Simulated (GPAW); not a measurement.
GPAW run on NbP2 (P1, 6 atoms in the cell): self-consistent single point

Level of theory: LDA (Perdew-Wang 92), GPAW PAW datasets LDA (gpaw-data 1.0.1) (plane waves; GPAW).

The input file:

```python
from ase import Atoms
from ase.units import GPa
from gpaw import GPAW

atoms = Atoms(['Nb', 'Nb', 'P', 'P', 'P', 'P'],
              cell=[[4.444000, -1.651865, 0.000000],
                    [4.444000, 1.651865, 0.000000],
                    [-3.682246, 0.000000, 6.622896]],
              scaled_positions=[[0.842958, 0.831704, 0.796990],
                                [0.166774, 0.159315, 0.197064],
                                [0.602759, 0.593336, 0.902279],
                                [0.403820, 0.405929, 0.101884],
                                [0.122767, 0.141742, 0.528288],
                                [0.860922, 0.867974, 0.473495]],
              pbc=True)

calc = GPAW(mode={'name': 'pw', 'ecut': 600},
            xc='LDA',
            kpts={'size': (6, 6, 3), 'gamma': True},
            occupations={'name': 'fermi-dirac', 'width': 0.1},
            nbands=-10,
            convergence={'density': 1e-05},
            symmetry={'symmorphic': False, 'tolerance': 0.0005},
            maxiter=120,
            txt='-')

atoms.calc = calc

energy = atoms.get_potential_energy()
print('Energy (eV):', round(energy, 6))
forces = atoms.get_forces()
print('Forces (eV/Ang):')
print(forces.round(5))
stress = atoms.get_stress()
print('Stress (GPa, Voigt):', (stress / GPa).round(4))
```

Output (repeated stretches shortened):

```
Input parameters:
  convergence: {density: 1e-05}
  kpts: {gamma: True,
         size: (6, 6, 3)}
  maxiter: 120
  mode: {ecut: 600,
         name: pw}
  nbands: -10
  occupations: {name: fermi-dirac,
                width: 0.1}
  symmetry: {symmorphic: False,
             tolerance: 0.0005}

species:
  Nb:
    name: Niobium
    Z: 41.0
    valence: 13
    core: 28
    charge: 0.0
    file: Nb.LDA.gz

    # Using partial waves for Nb as LCAO basis

  P:
    name: Phosphorus
    Z: 15.0
    valence: 5
    core: 10
    charge: 0.0
    file: P.LDA.gz

    # Using partial waves for P as LCAO basis

Reference energy: -244681.483347  # eV

Spin-paired calculation

Convergence criteria:
 Maximum [total energy] change in last 3 cyles: 0.0005 eV / valence electron
 Maximum integral of absolute [dens]ity change: 1e-05 electrons / valence electron
 Maximum integral of absolute [eigenst]ate change: 4e-08 eV^2 / valence electron
 Maximum number of scf [iter]ations: 120

Symmetries present (total): 1
Symmetries with fractional translations: 0
108 k-points: 6 x 6 x 3 Monkhorst-Pack grid + [1/12,1/12,0.000000]
56 k-points in the irreducible part of the Brillouin zone
       k-points in crystal coordinates                weights
   0:     0.00000000    0.00000000    0.00000000          1/108
   1:     0.00000000    0.00000000    0.33333333          2/108
   2:     0.00000000    0.16666667   -0.33333333          2/108
   [... 7 lines left out ...]
          ...
  55:     0.50000000    0.50000000    0.33333333          2/108

Wave functions: Plane wave expansion
  Cutoff energy: 600.000 eV
  Number of coefficients (min, max): 3226, 3267
  Pulay-stress correction: 0.000000 eV/Ang^3 (de/decut=0.000000)

Occupation numbers: Fermi-Dirac:
  width: 0.1000  # eV

Eigensolver

Densities:
  Coarse grid: 27*27*45 grid
  Fine grid: 54*54*90 grid
  Total Charge: 0.000000

Density mixing:
  Method: separate
  Backend: pulay
  Linear mixing parameter: 0.05
  old densities: 5
  Damping of long wavelength oscillations: 50

Hamiltonian:
  XC and Coulomb potentials evaluated on a 54*54*90 grid
  External potential:
    NoExternalPotential

Number of atoms: 6
Number of atomic orbitals: 42
Number of bands in calculation: 33
Number of valence electrons: 46
Bands to converge: occupied

Density initialized from atomic densities
  33 bands from LCAO basis set

Atomic positions and initial magnetic moments

Positions:
   0 Nb     4.507485   -0.018590    5.278382    ( 0.0000,  0.0000,  0.0000)
   1 Nb     0.723501   -0.012321    1.305134    ( 0.0000,  0.0000,  0.0000)
   2 P      1.993033   -0.015566    5.975700    ( 0.0000,  0.0000,  0.0000)
   3 P      3.223363    0.003484    0.674767    ( 0.0000,  0.0000,  0.0000)
   4 P     -0.769808    0.031344    3.498796    ( 0.0000,  0.0000,  0.0000)
   5 P      5.939689    0.011649    3.135908    ( 0.0000,  0.0000,  0.0000)

Unit cell:
           periodic     x           y           z      points  spacing
  1. axis:    yes    4.444000   -1.651865    0.000000    27     0.1126
  2. axis:    yes    4.444000    1.651865    0.000000    27     0.1126
  3. axis:    yes   -3.682246    0.000000    6.622896    45     0.1472

  Lengths:   4.741075   4.741075   7.577710
  Angles:  117.096006 117.096006  40.780885

Effective grid spacing dv^(1/3) = 0.1436

     iter     time        total  log10-change:
                         energy   eigst   dens
iter:   1 --:--:--   -53.975510
iter:   2 --:--:--   -53.379916   -1.06  -1.06
iter:   3 --:--:--   -51.891490   -0.93  -1.10
iter:   4 --:--:--   -51.781191   -1.91  -1.26
iter:   5 --:--:--   -51.709509   -1.69  -1.35
iter:   6 --:--:--   -51.802694   -1.64  -1.78
iter:   7 --:--:--   -51.683031   -2.76  -1.79
iter:   8 --:--:--   -51.661842   -3.15  -2.07
iter:   9 --:--:--   -51.641011   -2.93  -2.18
iter:  10 --:--:--   -51.635096   -3.09  -2.51
iter:  11 --:--:--   -51.635194c  -4.48  -2.78
iter:  12 --:--:--   -51.634879c  -4.86  -2.91
iter:  13 --:--:--   -51.634502c  -4.29  -2.98
iter:  14 --:--:--   -51.634475c  -5.26  -3.28
iter:  15 --:--:--   -51.634473c  -5.23  -3.39
iter:  16 --:--:--   -51.634455c  -6.14  -3.53
iter:  17 --:--:--   -51.634457c  -6.50  -3.97
iter:  18 --:--:--   -51.634449c  -6.53  -4.04
iter:  19 --:--:--   -51.634448c  -7.66c -4.17
iter:  20 --:--:--   -51.634446c  -7.47c -4.24
iter:  21 --:--:--   -51.634445c  -7.08  -4.32
iter:  22 --:--:--   -51.634446c  -7.37  -4.27
iter:  23 --:--:--   -51.634446c  -8.20c -4.44
iter:  24 --:--:--   -51.634446c  -7.78c -4.46
iter:  25 --:--:--   -51.634446c  -8.15c -4.65
iter:  26 --:--:--   -51.634446c  -8.09c -4.75
iter:  27 --:--:--   -51.634446c  -8.96c -4.90
iter:  28 --:--:--   -51.634446c  -8.92c -4.97
iter:  29 --:--:--   -51.634446c  -9.97c -5.08c

Converged after 29 iterations.

Dipole moment: (-0.151542, 0.019346, 0.182461) |e|*Ang

Energy contributions relative to reference atoms: (reference = -244681.483347)

Kinetic:        +16.246804
Potential:      -25.388772
External:        +0.000000
XC:             -42.244584
Entropy (-ST):   -0.021336
Local:           -0.237226
SIC:             +0.000000
--------------------------
Free energy:    -51.645114
Extrapolated:   -51.634446

Showing only first 2 kpts
 Kpt  Band  Eigenvalues  Occupancy
  0    21      8.46341    1.99977
  0    22      9.12785    1.83753
  0    23     10.03827    0.00251
  0    24     10.50378    0.00002

  1    21      8.55022    1.99945
  1    22      8.87098    1.98654
  1    23      9.75567    0.04157
  1    24     10.99455    0.00000

Fermi level: 9.37042

No gap
No difference between direct/indirect transitions
Energy (eV): -51.634446

Forces in eV/Ang:
  0 Nb    0.34713    0.30552    0.46826
  1 Nb   -0.88018    0.15435    0.42956
  2 P    -0.11583    0.00433   -0.22314
  3 P     0.42856   -0.11188   -0.26305
  4 P     0.32872   -0.25166   -0.29373
  5 P    -0.10849   -0.10058   -0.11772

Stress tensor:
     0.044264    -0.001583    -0.001847
    -0.001583     0.054031    -0.000418
    -0.001847    -0.000418     0.055032
Stress (GPa, Voigt): [ 7.0918  8.6566  8.817  -0.0669 -0.2959 -0.2537]
```

The run converged in 29 iterations. GPAW prints stress with tension positive.

The starting cell comes from a database of computed structures (which also holds hypothetical and non-ambient phases and stackings), without a prior relaxation at this level. Its atoms were displaced at random from the sites of space group no. 12. Spin polarisation is off. With a pressure of about -8 GPa the cell is away from its equilibrium volume at this level.

Cost on one core of a shared machine: roughly 6 min.
